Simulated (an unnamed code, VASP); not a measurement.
# GaSb2AsHSe3Cl (H-GaAs-Cl chair under Sb2Se3 quintuple layer, AA') in two plane-wave programs, part 2 of 2

Wanted: the spread between two codes on one cell, functional and k mesh. Of the first pair: The structure shown is the start of the unnamed-code relaxation below; VASP solves that cell, so the two are compared at the walk's first step.

VASP 6.6.1 and the unnamed code.

So far: The structure; the unnamed code: relaxation, PBE with D3(BJ); VASP: single point, PBE with D3(BJ), start cell, pair 1.

## Step 4: Side by side

Known differences besides the potentials themselves: the unnamed code cuts the interaction across the vacuum, VASP repeats the sheet with a dipole correction (LDIPOL); the data sets hold 114 valence electrons in the unnamed code (on its PAW soft_1 files) and 54 in VASP; the cutoff is 420 eV in the unnamed code and 400 eV in VASP. Total energies have different zeros and are not compared.

Forces (eV/Å; atoms numbered as in POSCAR):

```
atom       unnamed x, y, z          VASP x, y, z
 Cl1   0.000, 0.000, 0.435   0.000, 0.000, 0.427
 As2  0.000, 0.000, -0.353  0.000, 0.000, -0.355
 Ga3  0.000, 0.000, -0.555  0.000, 0.000, -0.525
  H4   0.000, 0.000, 0.565   0.000, 0.000, 0.546
 Se5   0.000, 0.000, 0.604   0.000, 0.000, 0.598
 Se6  0.000, 0.000, -0.006  0.000, 0.000, -0.006
 Se7  0.000, 0.000, -0.670  0.000, 0.000, -0.664
 Sb8  0.000, 0.000, -0.304  0.000, 0.000, -0.283
 Sb9   0.000, 0.000, 0.282   0.000, 0.000, 0.262
```

The forces differ by 9.2 meV/Å r.m.s., which is 3.5 % of the r.m.s. force of 0.260 eV/Å (both taken over all components). Where the cell holds vacuum, a pressure given here is an average over it and none of the material.

## Step 5: unnamed code: relaxation, PBE with D3(BJ)

This run makes the geometry at which the two programs are then compared.

The structure compared here is the end of the unnamed-code relaxation.

This is the run of step 2 again, met here at its other cell.

## Step 6: VASP: single point, PBE with D3(BJ), relaxed cell, pair 2

The same cell, functional, mesh and smearing now go to VASP, with its own data sets.

Contents of INCAR:

```
SYSTEM = GaSb2AsHSe3Cl
PREC = Accurate
ENCUT = 400
EDIFF = 1E-06
NELM = 120
ISMEAR = -1
SIGMA = 0.05
LREAL = .FALSE.
ALGO = Normal
GGA = PE
IVDW = 12
NBANDS = 36
LORBIT = 11
LWAVE = .FALSE.
LCHARG = .FALSE.
ISIF = 2
LDIPOL = .TRUE.
IDIPOL = 3
DIPOL = 0.5 0.5 0.286
LVHAR = .TRUE.
LASPH = .TRUE.
GGA_COMPAT = .FALSE.
EFERMI = MIDGAP
NELMDL = -8
KPAR = 2
```

Contents of POSCAR:

```
GaSb2AsHSe3Cl
1.0
    4.0318197437      0.0000000000      0.0000000000
   -2.0159098719      3.4916583216      0.0000000000
    0.0000000000      0.0000000000     52.6866666621
Cl As Ga H Se Sb
1 1 1 1 3 2
Direct
    0.6666666667      0.3333333333      0.1628508572
    0.6666666667      0.3333333333      0.2042871872
    0.3333333333      0.6666666667      0.2192182046
    0.3333333333      0.6666666667      0.2489675984
    0.0000000000      0.0000000000      0.2842322172
    0.3333333333      0.6666666667      0.3490982422
    0.6666666667      0.3333333333      0.4140641455
    0.6666666667      0.3333333333      0.3136952715
    0.0000000000      0.0000000000      0.3845681822
```

Contents of KPOINTS:

```
Automatic mesh
0
Gamma
9 9 1
0 0 0
```

PAW data sets: Cl, As, Ga_d, H, Se and Sb (PBE family, release 64).

Command:

```sh
> mpirun -np 2 vasp_std
```

Numbers of over 12 decimals in the logs are rounded to 6 here.

Log:

```text
[banner, memory and clock lines left out]
running    2 mpi-ranks, on    1 nodes
[...]
LDA part: xc-table for (Slater+PW92), standard interpolation
 [... a notice as in an earlier step ...]

 POSCAR, INCAR and KPOINTS ok, starting setup
[...]
entering main loop
       N       E                     dE             d eps       ncg     rms          rms(c)
DAV:   1     0.372760963853E+03    0.37276E+03   -0.16534E+04   976   0.910E+02
DAV:   2     0.245559979430E+02   -0.34820E+03   -0.34025E+03  1264   0.205E+02
DAV:   3    -0.319281017747E+02   -0.56484E+02   -0.55729E+02  1024   0.855E+01
DAV:   4    -0.346070364708E+02   -0.26789E+01   -0.26635E+01  1268   0.236E+01
[...]
DAV:  22    -0.336010294139E+02   -0.20223E-04   -0.49052E-05  1120   0.282E-02    0.279E-02
DAV:  23    -0.336010319273E+02   -0.25134E-05   -0.16781E-06   736   0.580E-03    0.265E-02
DAV:  24    -0.336010326417E+02   -0.71447E-06   -0.15005E-07   484   0.205E-03
   1 F= -.36023696E+02 E0= -.36023566E+02  d E =-.260015E-03
```

OUTCAR, selected parts (step 6):

```text
 Edisp (eV)   -2.42266

  Total      -0.09839    -0.09839    -0.11457     0.00000     0.00000     0.00000
  in kB      -0.21254    -0.21254    -0.24749     0.00000     0.00000     0.00000
  external pressure =       -0.22 kB  Pullay stress =        0.00 kB

 POSITION                                       TOTAL-FORCE (eV/Angst)
 -----------------------------------------------------------------------------------
      2.01591      1.16389      8.58007        -0.000000      0.000000     -0.010036
      2.01591      1.16389     10.76321         0.000000      0.000000      0.004197
     -0.00000      2.32777     11.54988         0.000000      0.000000      0.021556
     -0.00000      2.32777     13.11727        -0.000000      0.000000     -0.016751
      0.00000      0.00000     14.97525        -0.000000     -0.000000     -0.010903
     -0.00000      2.32777     18.39282         0.000000      0.000000     -0.000254
      2.01591      1.16389     21.81566        -0.000000      0.000000      0.008570
      2.01591      1.16389     16.52756        -0.000000     -0.000000      0.025050
      0.00000      0.00000     20.26162        -0.000000      0.000000     -0.021429
 -----------------------------------------------------------------------------------
    total drift:                                0.000003     -0.000002      0.000003

  FREE ENERGIE OF THE ION-ELECTRON SYSTEM (eV)
  ---------------------------------------------------
  free  energy   TOTEN  =       -36.0236959930 eV

  energy  without entropy=      -36.0234359783  energy(sigma->0) =      -36.02356599

[... 1 part as in an earlier step ...]

[... 2 further parts left out ...]
[key lines of the parts left out:]
E-fermi :  -2.6740
```

## Step 7: Side by side

What differs besides the data sets and the points named for the pairs above, as far as they apply: the data sets hold 114 valence electrons in the unnamed code (on its PAW soft_1 files) and 54 in VASP. Total energies have different zeros and are not compared.

Compared:

```
              quantity  unnamed  VASP  difference
gap on the k mesh (eV)   0.554  0.539      +0.014
```

The largest component of a force difference here is 27 meV/Å. A gap on the mesh is an upper bound, since the band edges may lie between its points. VASP's last cycles still show a density residual of 3e-03, so its state may not be settled. Where the cell holds vacuum, a pressure given here is an average over it and none of the material.

## Step 8: Results

```
r.m.s. force difference (single point, PBE with D3(BJ), start cell, pair 1)           : 3.5 % of the r.m.s. force
difference in gap on the k mesh (single point, PBE with D3(BJ), relaxed cell, pair 2) : 0.014 eV
r.m.s. force difference (single point, PBE with D3(BJ), relaxed cell, pair 2)         : 9.8 meV/Å
```

In words: The r.m.s. force difference is 3.5 % of the r.m.s. force (single point, PBE with D3(BJ), start cell, pair 1), beyond the 3 % picked in this series as the mark of a large difference. The data sets hold unlike numbers of valence electrons (114 in the unnamed code and 54 in VASP), so part of the differences may come from the potentials. Such differences can come from data sets, numerical settings and the points named under the comparisons, not from the functional's error against experiment.

[Lines on the potential files, build, host, timing and source positions are cut from VASP's logs without a mark.]

[Logs are printed without paths, hosts, clocks, repeated set-up lines and the standing remarks that a program may print on its own settings, such as how far it seeks lower states.]

[Hosts, paths, dates, database ids (printed as entryN), source tags and the programs' standing remarks are cut or masked in the printed files.]

[VASP runs that did not converge can be left out without a line of their own.]
